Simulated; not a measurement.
# 2H-HfCl2 bilayer (2H stacking) in a perpendicular field, part 2 of 3

What dipole does a perpendicular field induce in the 2H-HfCl2 bilayer (2H stacking), and does the gap follow? A positive field points along +c.

Plane-wave DFT, PBE-D3(BJ), built-in PAW.

So far. Step 2 (Relaxing the slab): The lattice constant a goes from 3.561 to 3.316 Å.

## (3) Atoms held, field 0, start network

A sawtooth potential applies the field, turning back in the middle of the vacuum. With the dipole correction the typed value is the field outside the slab. The induced dipole is small, so the SCF threshold is tight.

The cell differs from the one that the last finished run ended in (c 51.217 → 27.997 Å).

Input file input.yaml:

```yaml
crystal:
  lattice:
    - [3.3164561674, 0.0, 0.0]
    - [-1.6582280837, 2.8721352915, 0.0]
    - [0.0, 0.0, 27.9967962517]
  atoms:
    - { symbol: Cl, position: [0.3333333333, 0.6666666667, 0.3214653534] }
    - { symbol: Hf, position: [0.0, 0.0, 0.383451686] }
    - { symbol: Cl, position: [0.3333333333, 0.6666666667, 0.4452672531] }
    - { symbol: Cl, position: [0.0, 0.0, 0.5547327469] }
    - { symbol: Hf, position: [0.3333333333, 0.6666666667, 0.616548314] }
    - { symbol: Cl, position: [0.0, 0.0, 0.6785346466] }
kpoints:
  mp_grid: { grid: [18, 18, 1] }
  band_path:
    path: [[0, 0, 0], [0.5, 0, 0], [0.33333333, 0.33333333, 0], [0, 0, 0]]
    npoints: 16
hamiltonian:
  xc: pbe
  dispersion: d3bj
scf:
  occupations: { method: fermi_dirac, width: 0.02585 }
  convergence: { dr2_threshold: 1.0e-10 }
efield:
  axis: 3
  dipole_correction: true
  ramp_position: 0.97
  ramp_width: 0.06
  amplitude: 0
output:
  dos: { projected: true, e_range: [-6, 5] }
  write_potential: true
  write_density: true
  volumetric_format: npy
  elf: true
```

The run is started by

```sh
dft run input.yaml --threads 2 --pin off --max-ram 3072MiB --backend cpu --events-out ev --progress --plain --runs-dir out
```

Numbers of over 12 decimals in the logs are rounded to 6 here.

The program printed:

```text
[...]
Crystal: 6 atoms, lattice volume = 266.678 Å³
Basis set: ecut = 420 eV, 5277 PW (Γ)
Bands: 48, of which v1, the nominal top of the filled ones, is band 40 counted from 1 (39 counted from 0)
Symmetry: 6 space group operations
k-points: 37 of 324 (time reversal used)
[...]
SCF iter   1: F=—  HF=-35771.294638 eV  |F-HF|=—  |Δ(HF+E_count)|=         —  Δρ=3.39e-3  dr2=3.42e-2  ethr=1.77e-3  p=0.000 e·Å  D=1.16e-13 V/Å  ΔV_dip=-0.00 eV  dr2_dipole=3.64e-9  V_vac-E_F(+/−)=3.57/3.57 eV  ⟨swp⟩=8.9  Hψ=7422  notcnv=0  defer=1
efield: sawtooth ramp at fractional position 0.9700 (set: `efield.ramp_position`, or a place that a band, a saddle search or an elastic batch's reference lends), width 0.0600; the density the first Hamiltonian is built on has a dipole p = 0.000 e·Å; the dipole correction subtracts the counter field D = 1.16e-13 V/Å, which shifts the + side's vacuum level by -0.00 eV against the − side's; the planar-averaged density in the ramp window peaks in size at 1.4e-5 e/Å³
[...]
SCF iter   2: F=—  HF=-35771.291669 eV  |F-HF|=—  |Δ(HF+E_count)|=   2.97e-3  Δρ=1.66e-3  dr2=7.51e-3  ethr=4.28e-5  p=0.000 e·Å  D=1.13e-5 V/Å  ΔV_dip=-0.00 eV  dr2_dipole=6.89e-9  V_vac-E_F(+/−)=3.38/3.38 eV  ⟨swp⟩=2.6  Hψ=3691  notcnv=0  defer=107
[...]
SCF iter  10: F=-35771.292211 eV  HF=-35771.292211 eV  |F-HF|=4.37e-11  |Δ(HF+E_count)|=  4.22e-10  Δρ=1.40e-7  dr2=4.53e-11  ethr=1.00e-12  p=0.000 e·Å  D=1.56e-8 V/Å  ΔV_dip=-0.00 eV  dr2_dipole=6.58e-15  V_vac-E_F(+/−)=3.27/3.27 eV  ⟨swp⟩=10.5  Hψ=6787  notcnv=0
SCF 1 converged in 10 iterations: F = -35771.292211 eV  dr2 = 4.53e-11
[...]
NSCF: frozen V_eff on 49 k-points
efield: sawtooth ramp at fractional position 0.9700 (kept from the solve that this one continues, or follows in the run), width 0.0600; the density the first Hamiltonian is built on has a dipole p = 0.000 e·Å; the dipole correction subtracts the counter field D = 1.56e-8 V/Å, which shifts the + side's vacuum level by -0.00 eV against the − side's; the planar-averaged density in the ramp window peaks in size at 4.1e-8 e/Å³
WARN: The output density's exchange-correlation potential varies sharply where the density is thin. Do not read a vacuum level from v_tot or v_xc, or from such a field of the output density. On a cell that repeats whose density bears no net charge and no dipole along the vacuum's axis use v_es (v_loc + v_h of the components); under efield.dipole_correction with no amplitude use v_es + v_field, which holds any externa [...]
SCF converged after 10 iterations
Free energy (F): -35771.292211 eV
[...]
Internal energy: -35771.292211 eV  (E = F + TS)
E sigma→0 (E₀):  -35771.292211 eV
Fermi energy:    4.089609 eV
Dipole field:    D = -0.000000 V/Å  (p = -0.000000 e·Å, saw-weighted, corrected)
Work function:   Φ+ = 3.2736 eV   Φ− = 3.2735 eV
Levels:          The Fermi level and band energies are counted from a zero that moves with the ramp; work functions are not
[...]
--- Band table (eV; the first three rows and the last of 37) ---
  k-point 0: bands = [... 36 lower, -0.7252, -0.7252, 2.6389, 2.9475, 5.0018, 5.0018, 5.0415, 5.0415, ... 4 higher]
  k-point 1: bands = [... 36 lower, -0.7975, -0.7653, 2.6648, 2.9431, 4.9435, 4.9589, 5.0478, 5.0888, ... 4 higher]
  k-point 2: bands = [... 36 lower, -0.9071, -0.8773, 2.7240, 2.9143, 4.7765, 4.8482, 5.1904, 5.2345, ... 4 higher]
  k-point 36: bands = [... 36 lower, -1.9459, -1.9459, 3.6332, 3.6800, 5.8531, 6.2325, 6.3198, 6.3198, ... 4 higher]
```

Wall time 72 s (2 threads of Arm Neoverse N1, shared host); peak memory 0.79 GiB.

The column dr2 measures how far the density is from self-consistency, as an energy; F and HF (Harris–Foulkes) agree once it is small.

Numbers from this step:

* dipole along the normal: -1.16e-7 e·Å
* gap along the path: 0.8435 eV
* smallest direct gap along the path: 1.726 eV
* ionisation energy, upper face: 3.683 eV
* electron affinity, upper face: 2.840 eV
* gap, the smaller of path and mesh: 0.8435 eV

Running mean over a fixed 2.8 Å (it still follows the layers) of the planar mean; the ramp of the sawtooth is left out. Electron's electrostatic potential energy less the Fermi level against z:

z (Å), electron's electrostatic potential energy less the Fermi level (eV) and a bar from the least value:
```
        4       3.27 ##############################
        5       3.27 ##############################
        6       3.25 ##############################
        7       2.64 #############################
        8      -1.48 ###################
        9      -5.49 ##########
       10      -9.89 
       11      -9.52 #
       12      -8.14 ####
       13      -3.29 ###############
       14      -1.32 ####################
       15      -3.30 ###############
       16      -8.16 ####
       17      -9.51 #
       18      -9.88 
       19      -5.48 ##########
       20      -1.47 ###################
       21       2.65 #############################
       22       3.25 ##############################
       23       3.27 ##############################
       24       3.27 ##############################
```

The density of states has structure finer than the step of the table below, so its rows give means over 0.2 eV, whole bins alone (the curve runs from -6 to 1.66 eV). Peaks (eV: height): -5.86: 13.1, -5.20: 10.3, -1.34: 11.0, 0.75: 6.03.

Density of states against energy, zero at the Fermi level of the run, which the smearing sets inside the gap; means over each step:

| energy (eV) | density of states (states/eV a cell) |
| --- | --- |
| -5.8 | 10.7 |
| -5.6 | 7.52 |
| -5.4 | 7.39 |
| -5.2 | 9.62 |
| -5.0 | 3.13 |
| -4.8 | 0.453 |
| -4.6 | 0 |
| -4.4 | 0 |
| -4.2 | 0 |
| -4.0 | 0 |
| -3.8 | 0 |
| -3.6 | 0 |
| -3.4 | 0 |
| -3.2 | 0 |
| -3.0 | 0 |
| -2.8 | 0 |
| -2.6 | 0 |
| -2.4 | 0 |
| -2.2 | 0 |
| -2.0 | 0 |
| -1.8 | 1.34 |
| -1.6 | 4.12 |
| -1.4 | 7.33 |
| -1.2 | 3.83 |
| -1.0 | 1.36 |
| -0.8 | 1.00 |
| -0.6 | 0.769 |
| -0.4 | 0.108 |
| -0.2 | 0 |
| 0.0 | 0 |
| 0.2 | 0 |
| 0.4 | 0.378 |
| 0.6 | 2.12 |
| 0.8 | 3.52 |
| 1.0 | 2.38 |
| 1.2 | 2.38 |
| 1.4 | 2.30 |

Projected DOS per atom over height of the atomic layer and energy from the Fermi level. Layers: Cl Hf Cl Cl Hf Cl from below.

Values in states/eV, 22 rows by 6 columns, each cell a mean:
```
0.09 0.93 0.09 0.09 0.93 0.09
0.11 0.92 0.10 0.10 0.92 0.11
0.14 1.04 0.13 0.13 1.04 0.14
0.04 0.31 0.04 0.04 0.31 0.04
0.00 0.00 0.00 0.00 0.00 0.00
0.00 0.01 0.00 0.00 0.01 0.00
0.01 0.31 0.01 0.01 0.31 0.01
0.03 0.57 0.03 0.03 0.57 0.03
0.20 2.55 0.20 0.20 2.55 0.20
0.10 1.35 0.10 0.10 1.35 0.10
0.00 0.03 0.00 0.00 0.03 0.00
0.00 0.00 0.00 0.00 0.00 0.00
0.00 0.00 0.00 0.00 0.00 0.00
0.00 0.00 0.00 0.00 0.00 0.00
0.00 0.00 0.00 0.00 0.00 0.00
0.00 0.00 0.00 0.00 0.00 0.00
0.00 0.00 0.00 0.00 0.00 0.00
0.00 0.00 0.00 0.00 0.00 0.00
0.16 0.03 0.12 0.12 0.03 0.16
1.71 0.32 1.58 1.58 0.32 1.71
1.67 0.26 1.73 1.73 0.26 1.67
2.40 0.49 2.63 2.63 0.49 2.40
```
Columns: height of the atomic layer (Å) from 9 to 19.0 (not evenly spaced); rows upwards: energy from the Fermi level (eV) from -5.96 to 1.6.

The electronic bands at the labelled points (eV, zero at the Fermi level of the run, which the smearing sets inside the gap):

| point | band 37 | band 38 | band 39 | band 40 | band 41 | band 42 | band 43 | band 44 |
| --- | --- | --- | --- | --- | --- | --- | --- | --- |
| Γ | -4.81 | -4.81 | -1.45 | -1.14 | 0.91 | 0.91 | 0.95 | 0.95 |
| halfway | -5.16 | -5.10 | -1.50 | -1.44 | 0.77 | 1.03 | 1.82 | 1.93 |
| M | -5.27 | -5.20 | -1.83 | -1.71 | 1.93 | 2.17 | 2.29 | 2.60 |
| halfway | -5.98 | -5.89 | -1.22 | -1.13 | 2.09 | 2.29 | 2.39 | 2.44 |
| K | -6.04 | -6.04 | -0.46 | -0.41 | 1.76 | 2.14 | 2.23 | 2.23 |
| halfway | -5.44 | -5.38 | -1.36 | -1.31 | 0.55 | 0.84 | 2.15 | 2.39 |
| Γ | -4.81 | -4.81 | -1.45 | -1.14 | 0.91 | 0.91 | 0.95 | 0.95 |

ELF in the ca plane at fractional y = 0.667, with atoms of Cl and Hf within 0.2 Å of it. It is the smooth field of the valence electrons, not physical close to the nuclei.

Ten even steps from '0' (0.00) to '9' (0.89), each cell a mean:
```
00000000000000000122210133112221001588874222
00000000000000000001110243101110001688874233
00000000000000001356641122125664100478862122
00000000000000025799985111269998610135521355
00000000000000147998897311588899830011113798
00000000000000258996488412687479940000116999
00000000000000258997688411588689940001115899
00000000000000136899996211389999720023312587
00000000000000013678873121147887300357741132
```
Columns run along c (16.0 Å, from fractional 0.07 to 0.64 of the cell), rows up along a (3.3 Å). Atoms in or near the plane, at fractional coordinates: Cl at (0.32, 0.33), Cl at (0.45, 0.33), Hf at (0.62, 0.33).

Electrostatic potential energy in the ca plane at fractional y = 0.667, with atoms of Cl and Hf within 0.2 Å of it. With pseudopotentials it is smooth inside the atoms' cores, unlike the true potential.

Ten even steps from '0' (-43 eV) to '9' (7 eV), each cell a mean:
```
99999999999999999999998766789999999998888888
99999999999999999999998766789999999988889989
99999999999999999999988777788999999998888877
99999999999999999986578888886568999999987534
99999999999999999840037888862015999999985111
99999999999999999710006899840003899999973111
99999999999999999720017899850004899999974111
99999999999999999963258888874247999999986312
99999999999999999998888877888889999999888766
```
Columns run along c (16.0 Å, from fractional 0.07 to 0.64 of the cell; values clipped at the 3rd and 97th percentile), rows up along a (3.3 Å). Atoms in or near the plane, at fractional coordinates: Cl at (0.32, 0.33), Cl at (0.45, 0.33), Hf at (0.62, 0.33).

Valence density in the ca plane at fractional y = 0.667, with atoms of Cl and Hf within 0.2 Å of it. It is the smooth field of the valence electrons, not physical close to the nuclei.

Ten steps, logarithmic in the rise over the least value, from '0' (0 e/Å³) to '9' (28 e/Å³), each cell a mean:
```
00000000000000000000001222110000000012211111
00000000000000000000001232100000000012211111
00000000000000000001111122111110000011111111
00000000000000000123321111122321000001111354
00000000000000000234432111134443100000013688
00000000000000000243243101134233200000014899
00000000000000000233342101134343100000014799
00000000000000000133332111123332100000112566
00000000000000000012211111112211000011111222
```
Columns run along c (16.0 Å, from fractional 0.07 to 0.64 of the cell), rows up along a (3.3 Å). Atoms in or near the plane, at fractional coordinates: Cl at (0.32, 0.33), Cl at (0.45, 0.33), Hf at (0.62, 0.33).

The gap is 0.84 eV, with the valence edge 3.68 eV and the conduction edge 2.84 eV under the upper vacuum level. Spin-orbit coupling, left out in this run, matters for the bands of elements this heavy.

## (4) Atoms held, field 0.1 V/Å

Edit input.yaml of step 3 so:

```diff
@@ -26,7 +26,6 @@
   dipole_correction: true
-  ramp_position: 0.97
-  ramp_width: 0.06
-  amplitude: 0
+  ramp_position: 0.9543
+  ramp_width: 0.0914
+  amplitude: 0.1
 output:
-  dos: { projected: true, e_range: [-6, 5] }
   write_potential: true
@@ -34,2 +33 @@
   volumetric_format: npy
-  elf: true
```

The program printed:

```text
[...]
Crystal: 6 atoms, lattice volume = 266.678 Å³
Basis set: ecut = 420 eV, 5277 PW (Γ)
Bands: 48, of which v1, the nominal top of the filled ones, is band 40 counted from 1 (39 counted from 0)
Symmetry: 6 space group operations
k-points: 37 of 324 (time reversal used)
[...]
k-point 0: bands = [... 36 lower, -0.6545, -0.6545, 2.6178, 2.9678, 4.9373, 4.9373, 5.1052, 5.1052, ... 4 higher]
  k-point 1: bands = [... 36 lower, -0.7415, -0.6944, 2.6418, 2.9653, 4.8685, 4.9838, 5.0328, 5.1520, ... 4 higher]
  k-point 2: bands = [... 36 lower, -0.9192, -0.8032, 2.6931, 2.9443, 4.7216, 4.9018, 5.1276, 5.2965, ... 4 higher]
  k-point 36: bands = [... 36 lower, -2.0102, -1.8734, 3.5715, 3.7408, 5.8360, 6.2386, 6.2486, 6.3989, ... 4 higher]
[key lines of the parts left out:]
SCF converged after 13 iterations
Free energy (F): -35771.294796 eV
Fermi energy:    4.105145 eV
Dipole field:    D = 0.035075 V/Å  (p = 0.051693 e·Å, saw-weighted, corrected)
```

Elapsed: 79 s, on 2 threads; peak memory 0.77 GiB; 2.6 min of CPU time.

The dipole is 0.0517 e·Å, and the gap 0.758 eV.

## (5) Single point, field -0.1 V/Å

Edit input.yaml of step 4 so:

```diff
@@ -28,3 +28,3 @@
   ramp_width: 0.0914
-  amplitude: 0.1
+  amplitude: -0.1
 output:
```

The program printed:

```text
[...]
Crystal: 6 atoms, lattice volume = 266.678 Å³
Basis set: ecut = 420 eV, 5277 PW (Γ)
Bands: 48, of which v1, the nominal top of the filled ones, is band 40 counted from 1 (39 counted from 0)
Symmetry: 6 space group operations
k-points: 37 of 324 (time reversal used)
[...]
k-point 0: bands = [... 36 lower, -0.6545, -0.6545, 2.6178, 2.9678, 4.9373, 4.9373, 5.1052, 5.1052, ... 4 higher]
  k-point 1: bands = [... 36 lower, -0.7415, -0.6944, 2.6418, 2.9653, 4.8685, 4.9838, 5.0328, 5.1520, ... 4 higher]
  k-point 2: bands = [... 36 lower, -0.9192, -0.8032, 2.6931, 2.9443, 4.7216, 4.9018, 5.1276, 5.2965, ... 4 higher]
  k-point 36: bands = [... 36 lower, -2.0102, -1.8734, 3.5715, 3.7408, 5.8360, 6.2386, 6.2486, 6.3989, ... 4 higher]
[key lines of the parts left out:]
SCF converged after 13 iterations
Free energy (F): -35771.294796 eV
Fermi energy:    4.105145 eV
Dipole field:    D = -0.035076 V/Å  (p = -0.051693 e·Å, saw-weighted, corrected)
```

Run time: 80 s. Hardware: 2 threads; peak memory 0.77 GiB; 2.6 min of CPU time.

The dipole is -0.0517 e·Å, and the gap 0.758 eV.

## (6) Single point, field 0.2 V/Å

Edit input.yaml of step 5 so:

```diff
@@ -28,3 +28,3 @@
   ramp_width: 0.0914
-  amplitude: -0.1
+  amplitude: 0.2
 output:
```

The program printed:

```text
[...]
Crystal: 6 atoms, lattice volume = 266.678 Å³
Basis set: ecut = 420 eV, 5277 PW (Γ)
Bands: 48, of which v1, the nominal top of the filled ones, is band 40 counted from 1 (39 counted from 0)
Symmetry: 6 space group operations
k-points: 37 of 324 (time reversal used)
[...]
k-point 0: bands = [... 36 lower, -0.5686, -0.5686, 2.5656, 3.0172, 4.8561, 4.8561, 5.1840, 5.1840, ... 4 higher]
  k-point 1: bands = [... 36 lower, -0.6571, -0.6077, 2.5867, 3.0177, 4.7857, 4.9027, 5.1124, 5.2308, ... 4 higher]
  k-point 2: bands = [... 36 lower, -0.8589, -0.7114, 2.6281, 3.0066, 4.6408, 4.9786, 5.0466, 5.3750, ... 4 higher]
  k-point 36: bands = [... 36 lower, -2.0578, -1.7965, 3.4908, 3.8189, 5.7914, 6.1565, 6.2901, 6.4497, ... 4 higher]
[key lines of the parts left out:]
SCF converged after 13 iterations
Free energy (F): -35771.302552 eV
Fermi energy:    4.114123 eV
Dipole field:    D = 0.070191 V/Å  (p = 0.103445 e·Å, saw-weighted, corrected)
```

The job ended after 83 s (2 threads; peak memory 0.77 GiB).

The dipole is 0.103 e·Å, and the gap 0.622 eV.

[end of part 2 of 3]

[Logs are printed without paths, hosts, clocks, repeated set-up lines and the standing remarks that a program may print on its own settings, such as how far it seeks lower states.]

[Hosts, paths, dates, database ids (printed as entryN), source tags and the programs' standing remarks are cut or masked in the printed files.]

[Maps of the electrostatic potential energy from the program leave out the sawtooth potential of an applied field or a dipole correction, so their vacuum need not be flat; planar profiles and work functions include it.]

[The density of states shown here was stored with 400 of the rows of the run's finer table, so its peaks can read low, often by over a quarter, or be missed, and its means over a window can be off by a tenth or more.]
